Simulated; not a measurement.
Be, cell Be180, held well above this temperature first [in the run: it was liquid; mean temperature 1716 K (target 1680 K)]; MD at a mean temperature of 1716 K and a mean pressure of 0.5 GPa, 3.8 ps sampled (in preparation the cell's shape was held), k-points: one point, (1/4, 1/4, 1/4), no spin polarisation or spin-orbit coupling.

Prepared at the same level. Atoms moved only 0.5 Å² (mean square) in the hot stage, so mixing may be incomplete. The cell wasn't fully relaxed to the target pressure: the run's mean is 0.5 GPa. On the run's last frame a denser k-mesh moved the forces by 0.035 eV/Å rms, the static pressure by 0.00 GPa and the free energy by 1 meV/atom, which is about how far such values are converged. Warnings of the run: stress scf threshold loose, symmetry auto disabled.

### Question
Give the Be-Be-Be angle; coordination of Be (bonds up to Be-Be 3.10 Å) at the level PBE.

### Answer

The Be-Be-Be angle comes out as mean 96°, spread 35°, most frequent near 56° and the coordination of Be (bonds up to Be-Be 3.10 Å) is 12.5 (12-fold 32 %, 13-fold 30 %, 11-fold 16 %).
